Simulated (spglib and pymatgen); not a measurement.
Total pair distribution g(r) of the ideal crystal, all pairs weighted alike, broadened by a Gaussian of σ = 0.08 Å:

```
r (Å) | g(r)
      2.2 |  0.00
      2.3 | # 0.06
      2.4 | #### 0.32
      2.5 | #### 0.39
      2.6 | ##### 0.48
      2.7 | ############### 1.28
      2.8 | ############# 1.17
      2.9 | ####### 0.64
      3.0 | ####### 0.62
      3.1 | ####### 0.65
      3.2 | ################### 1.69
      3.3 | ############################## 2.64
      3.4 | ########################## 2.29
      3.5 | ################ 1.41
      3.6 | ########## 0.90
      3.7 | ######## 0.72
      3.8 | ####### 0.60
      3.9 | ########## 0.86
      4.0 | ############### 1.30
      4.1 | ################ 1.38
      4.2 | ############# 1.12
      4.3 | ############## 1.22
      4.4 | ###################### 1.96
      4.5 | ########################### 2.41
      4.6 | ################## 1.57
      4.7 | ############ 1.07
      4.8 | ####### 0.61
      4.9 | #### 0.38
      5.0 | ### 0.30
      5.1 | #### 0.34
      5.2 | ####### 0.59
      5.3 | ######## 0.68
      5.4 | ###### 0.57
      5.5 | ##### 0.48
      5.6 | ######## 0.72
      5.7 | ########## 0.91
      5.8 | ######### 0.81
      5.9 | ######### 0.75
      6.0 | ######### 0.78
```

Pick the candidate that matches the pair distribution.
(A) CsBi3Se5, Pnma (No. 62), a = 22.9475 Å, b = 4.1792 Å, c = 12.4782 Å, α = β = γ = 90.00°
(B) RbBi3Se5, Pnma (No. 62), a = 22.1801 Å, b = 4.1664 Å, c = 12.4648 Å, α = β = γ = 90.00°
(C) Ba4Fe3Se10, P2₁/c (No. 14), a = 8.8687 Å, b = 8.8055 Å, c = 12.8942 Å, α = γ = 90.00°, β = 112.63°
(D) BaBiSe3, P2₁2₁2₁ (No. 19), a = 4.4792 Å, b = 16.3764 Å, c = 17.0976 Å, α = β = γ = 90.00°

D, BaBiSe3, P2₁2₁2₁ (No. 19), a = 4.4792 Å, b = 16.3764 Å, c = 17.0976 Å, α = β = γ = 90.00°

Other candidates: Ba4Fe3Se10, DFT-relaxed, Materials Project mp-1195255; CsBi3Se5, DFT-relaxed, Materials Project mp-567928; RbBi3Se5, DFT-relaxed, Materials Project mp-1209327.

Structure: Materials Project mp-27365, relaxed with DFT. Worked out with spglib and pymatgen to 0.01 Å.
